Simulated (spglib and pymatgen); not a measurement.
Film: SmS, Fm-3m (No. 225), a = b = c = 5.6620 Å, α = β = γ = 90.00°.

Substrate: GaAs, F-43m (No. 216), a = b = c = 5.7502 Å, α = β = γ = 90.00°; face (110).

Find a small coincidence cell for low-index faces of SmS on GaAs (110), and its misfit.

One answer among several that fit: lattice matching after Zur and McGill, cells up to 250 Å², about 3 % in length and 1 % in angle, strain as put on the film; geometry alone, chemistry at the interface ignored.

```tsv
film face	film meshes	substrate meshes	area (Å²)	side 1 (Å)	side 2 (Å)	angle (°)	strain 1 (%)	strain 2 (%)
(001)	7	5	116.9	4.07	28.75	90.0	+1.6	+2.6
(110)	1	1	23.4	4.07	5.75	90.0	+1.6	+1.6
(111)	10	6	140.3	4.07	34.50	90.0	+1.6	-0.5
(211)	3	5	116.9	4.07	28.75	90.0	+1.6	-2.3
```

GaAs: Structure: Materials Project mp-2534, relaxed with DFT.

The structure is the DFT-relaxed one (GGA, GGA+U or r2SCAN) of Materials Project entry mp-1269. By spglib and pymatgen, symprec 0.01 Å.
